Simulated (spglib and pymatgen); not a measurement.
```yaml
crystal:
  lattice:
    - [10.22807, 0.00000, 0.00000]
    - [0.00000, 3.90390, 0.00000]
    - [0.00000, 0.00000, 12.80250]
  atoms:
    - { symbol: Eu, position: [0.22723, 0.75000, 0.99957] }
    - { symbol: Eu, position: [0.77277, 0.25000, 0.00043] }
    - { symbol: Eu, position: [0.27277, 0.25000, 0.49957] }
    - { symbol: Eu, position: [0.72723, 0.75000, 0.50043] }
    - { symbol: Dy, position: [0.98567, 0.75000, 0.25711] }
    - { symbol: Dy, position: [0.01433, 0.25000, 0.74289] }
    - { symbol: Dy, position: [0.51433, 0.25000, 0.75711] }
    - { symbol: Dy, position: [0.48567, 0.75000, 0.24289] }
    - { symbol: Cu, position: [0.76294, 0.75000, 0.77653] }
    - { symbol: Cu, position: [0.23706, 0.25000, 0.22347] }
    - { symbol: Cu, position: [0.73706, 0.25000, 0.27653] }
    - { symbol: Cu, position: [0.26294, 0.75000, 0.72347] }
    - { symbol: S, position: [0.94586, 0.75000, 0.88549] }
    - { symbol: S, position: [0.05414, 0.25000, 0.11451] }
    - { symbol: S, position: [0.55414, 0.25000, 0.38549] }
    - { symbol: S, position: [0.44586, 0.75000, 0.61451] }
    - { symbol: S, position: [0.58944, 0.75000, 0.89338] }
    - { symbol: S, position: [0.41056, 0.25000, 0.10662] }
    - { symbol: S, position: [0.91056, 0.25000, 0.39338] }
    - { symbol: S, position: [0.08944, 0.75000, 0.60662] }
    - { symbol: S, position: [0.73939, 0.75000, 0.17068] }
    - { symbol: S, position: [0.26061, 0.25000, 0.82932] }
    - { symbol: S, position: [0.76061, 0.25000, 0.67068] }
    - { symbol: S, position: [0.23939, 0.75000, 0.32932] }
```

Task: Compute the reciprocal basis b1, b2, b3 (a_i·b_j = 2π δ_ij).

Result: rows in 1/Å:
```
0.6143  0.0000  0.0000
0.0000  1.6095  0.0000
0.0000  0.0000  0.4908
```

Zone volume 0.4852 Å⁻³.

Task: Reduce the Γ-centred 5×11×4 Monkhorst–Pack mesh by symmetry and time reversal: how many points are left?

Result: 54 of 220.

The structure is the DFT-relaxed one (GGA, GGA+U or r2SCAN) of Materials Project entry mp-542765. Worked out with spglib and pymatgen to 0.01 Å.
